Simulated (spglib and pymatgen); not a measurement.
# Sr₂Fe₂Se₂OF₂: one structure

Sr2Fe2Se2OF2: tetragonal, a = 4.1646 Å, b = 4.1646 Å, c = 18.9152 Å, α = 90.00°, β = 90.00°, γ = 90.00°.

Q: Compute d for (1 -1 0) and (2 -1 0) and their interplanar angle.

A: d(1 -1 0) = 2.945 Å, d(2 -1 0) = 1.862 Å, angle between normals 18.4°; both lie in the zone [001].

Q: Give the spacings of the planes (111) and (-1 1 3) and the angle between them.

A: d(111) = 2.910 Å, d(-1 1 3) = 2.668 Å, angle between normals 86.3°; both lie in the zone [1 -2 1].

Q: Give the spacings of the planes (332) and (2 1 -1) and the angle between them.

A: d(332) = 0.976 Å, d(2 1 -1) = 1.853 Å, angle between normals 21.7°; both lie in the zone [-5 7 -3].

Coordinates from mp-550944 of the Materials Project (computed, not measured). By spglib and pymatgen, symprec 0.01 Å.
